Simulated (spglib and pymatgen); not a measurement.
# Sc₁₁Os₄: one structure

The cell below is in an arbitrary setting: basis, origin, orientation and order of atoms are not standard.

```yaml
crystal:
  lattice:
    - [-13.35376, -13.35376, -13.35376]
    - [6.67688, 0.00000, -6.67688]
    - [13.35376, 6.67688, 6.67688]
  atoms:
    - { symbol: Os, position: [0.14615, 0.04338, 0.91533] }
    - { symbol: Os, position: [0.64615, 0.54338, 0.91533] }
    - { symbol: Os, position: [0.64615, 0.04338, 0.41533] }
    - { symbol: Os, position: [0.64615, 0.54338, 0.41533] }
    - { symbol: Os, position: [0.14615, 0.54338, 0.41533] }
    - { symbol: Os, position: [0.14615, 0.54338, 0.91533] }
    - { symbol: Os, position: [0.14615, 0.04338, 0.41533] }
    - { symbol: Os, position: [0.64615, 0.04338, 0.91533] }
    - { symbol: Sc, position: [0.73125, 0.57530, 0.35149] }
    - { symbol: Sc, position: [0.56105, 0.51146, 0.47917] }
    - { symbol: Sc, position: [0.02913, 0.04338, 0.41533] }
    - { symbol: Sc, position: [0.84494, 0.64580, 0.81291] }
    - { symbol: Sc, position: [0.86950, 0.66470, 0.17269] }
    - { symbol: Sc, position: [0.44736, 0.04338, 0.01775] }
    - { symbol: Sc, position: [0.79509, 0.51146, 0.94725] }
    - { symbol: Sc, position: [0.44736, 0.44096, 0.01775] }
    - { symbol: Sc, position: [0.49721, 0.04338, 0.88341] }
    - { symbol: Sc, position: [0.24252, 0.64580, 0.21049] }
    - { symbol: Sc, position: [0.26317, 0.04338, 0.41533] }
    - { symbol: Sc, position: [0.49721, 0.57530, 0.88341] }
    - { symbol: Sc, position: [0.04978, 0.44096, 0.62017] }
    - { symbol: Sc, position: [0.49082, 0.04338, 0.41533] }
    - { symbol: Sc, position: [0.18016, 0.66470, 0.79401] }
    - { symbol: Sc, position: [0.18016, 0.04338, 0.79401] }
    - { symbol: Sc, position: [0.84494, 0.04338, 0.81291] }
    - { symbol: Sc, position: [0.80148, 0.04338, 0.41533] }
    - { symbol: Sc, position: [0.11214, 0.42206, 0.03665] }
    - { symbol: Sc, position: [0.11214, 0.04338, 0.03665] }
    - { symbol: Sc, position: [0.79509, 0.04338, 0.94725] }
    - { symbol: Sc, position: [0.42280, 0.42206, 0.65797] }
```

### Question
Find the space group, the conventional cell and the occupied Wyckoff positions.

### Answer
Cubic, point group m-3m, Pearson symbol cF120; the primitive cell holds 30 atoms. Sites, in one of the equivalent choices of origin:

Space group Fm-3m (No. 225); a = 13.354 Å, b = 13.354 Å, c = 13.354 Å, α = 90.00°, β = 90.00°, γ = 90.00°

```
atom  site  symmetry       x       y       z
----  ----  --------  ------  ------  ------
Sc     32f       .3m  0.1553  0.1553  0.1553
Sc     24e      4m.m  0.0000  0.0000  0.1988
Sc     32f       .3m  0.3830  0.3830  0.3830
Os     24d      m.mm  0.0000  0.2500  0.2500
Os      4b      m-3m  0.5000  0.5000  0.5000
Os      4a      m-3m  0.0000  0.0000  0.0000
```

Structure: Materials Project mp-12305, relaxed with DFT. Analysis: spglib and pymatgen, 0.01 Å.
